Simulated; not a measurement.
An input for the program (WS2/WSSe (van der Waals superlattice) (P3m1)):

The structure was built from a prototype and need not be the compound's stable phase.

```yaml
crystal:
  lattice:
    - [3.1485037122, 0.0, 0.0]
    - [-1.5742518561, 2.7266841987, 0.0]
    - [0.0, 0.0, 11.8906126221]
  atoms:
    - { symbol: W, position: [0.3333333333, 0.6666666667, 0.2442657394] }
    - { symbol: S, position: [0.6666666667, 0.3333333333, 0.3753229058] }
    - { symbol: S, position: [0.6666666667, 0.3333333333, 0.1130437893] }
    - { symbol: W, position: [0.0, 0.0, 0.7567213129] }
    - { symbol: S, position: [0.3333333333, 0.6666666667, 0.8867353237] }
    - { symbol: Se, position: [0.3333333333, 0.6666666667, 0.6119396598] }
kpoints:
  mp_grid: { grid: [9, 9, 2] }
hamiltonian:
  xc: pbesol
  pseudopotentials: { kind: paw, paw: { folder: soft_1 }, xc_functional: pbe }
scf:
  occupations: { method: fixed }
gw:
  n_empty_bands: 107
  ecut_chi: 60
  qp_bands: [v2, c2]
  qp_kpoints: band_edges
  screening: { model: contour_deformation }
```

```sh
dft run input.yaml --threads 2 --pin off --max-ram 92160MiB --backend cuda --events-out ev --progress --plain --runs-dir out --devices 1 --max-vram 13GiB
```

**Question.** How long will it take on 1 × NVIDIA H100 80GB HBM3 (shared by 6 runs) with 2 threads of AMD EPYC 7R13 (Zen 3), shared host, and how much memory?

It took 32 s; on shared hardware allow 16 s to 63 s. Peak host memory was 1.3 GiB. The sizes that set the cost: 1971 plane waves a state, 24 irreducible k points, 138 bands summed, 93 plane waves in the screening and 10 SCF cycles.

The screening grows as filled bands × empty bands × pairs of k points, times the square of the screening basis for the matrix.

[Paths, hosts, dates, memory and timing lines, banners, echoed tables and standing remarks are left out of the program output.]

[Logs are printed without paths, hosts, clocks, repeated set-up lines and the standing remarks that a program may print on its own settings, such as how far it seeks lower states.]

[Runs of the session that timed out or met a known fault of the program may be left out.]

[Cells called generated may have been cut or substituted from an entry of the Crystallography Open Database or the Materials Project.]

[Hosts, paths, dates, database ids (printed as entryN), source tags and the programs' standing remarks are cut or masked in the printed files.]
